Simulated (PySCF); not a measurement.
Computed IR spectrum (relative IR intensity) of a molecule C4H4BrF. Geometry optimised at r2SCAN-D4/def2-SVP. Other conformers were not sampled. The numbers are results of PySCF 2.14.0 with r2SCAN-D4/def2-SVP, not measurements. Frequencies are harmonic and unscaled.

Lines under 2 % of the strongest are left out, and lines within 2 cm⁻¹ are merged.

| ν (cm⁻¹) | relative intensity |
|---|---|
| 287 | 2.1 |
| 386 | 2.7 |
| 428 | 3.5 |
| 558 | 9.8 |
| 638 | 27 |
| 826 | 4.2 |
| 908 | 13 |
| 1073 | 57 |
| 1112 | 75 |
| 1266 | 3.5 |
| 1373 | 3.0 |
| 1428 | 5.3 |
| 1436 | 5.9 |
| 1474 | 19 |
| 2070 | 100 |
| 3038 | 3.2 |
| 3175 | 2.1 |

**Question.** Identify the compound among the candidates.
(A) C#C[C@@H](F)CBr
(B) FC1=C(Br)CC1
(C) C=C/C(Br)=C\F
(D) CC(Br)=C=CF

**Answer.** D, CC(Br)=C=CF
